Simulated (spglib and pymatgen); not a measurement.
Simulated powder pattern, Fe Kα, λ = 1.93735 Å (kinematic, ideal powder, no thermal factors, no anomalous dispersion; the 14 strongest lines at most, above 1 %, up to 2θ = 90°):

```
2θ (°)  I/Imax (%)
------  ----------
14.48           38
15.02          100
18.64           10
18.65           10
30.35          9.3
36.16          8.8
40.70          6.2
45.12          7.4
45.38          7.1
49.48          8.8
54.21          7.1
60.53          8.0
62.57          6.5
62.61          6.5
```

Q: Which structure gives this pattern?
A) SnBr4, P2₁/c (No. 14), a = 10.5907 Å, b = 7.1344 Å, c = 10.7219 Å, α = γ = 90.00°, β = 102.36°
B) ZrBr2, R-3, hexagonal axes (No. 148), a = b = 13.6628 Å, c = 9.4990 Å, α = β = 90.00°, γ = 120.00°
C) SnBr2, P6₃/m (No. 176), a = b = 12.7477 Å, c = 4.3382 Å, α = β = 90.00°, γ = 120.00°
D) MoBr2, Cmce (No. 64), a = 15.3763 Å, b = 11.9532 Å, c = 11.9636 Å, α = β = γ = 90.00°

A: D, MoBr2, Cmce (No. 64), a = 15.3763 Å, b = 11.9532 Å, c = 11.9636 Å, α = β = γ = 90.00°

Other candidates: SnBr2, DFT-relaxed, Materials Project mp-1105170; ZrBr2, DFT-relaxed, Materials Project mp-28495; SnBr4, DFT-relaxed, Materials Project mp-23216.

Structure: Materials Project mp-29555, relaxed with DFT. Analysis: spglib and pymatgen, 0.01 Å.
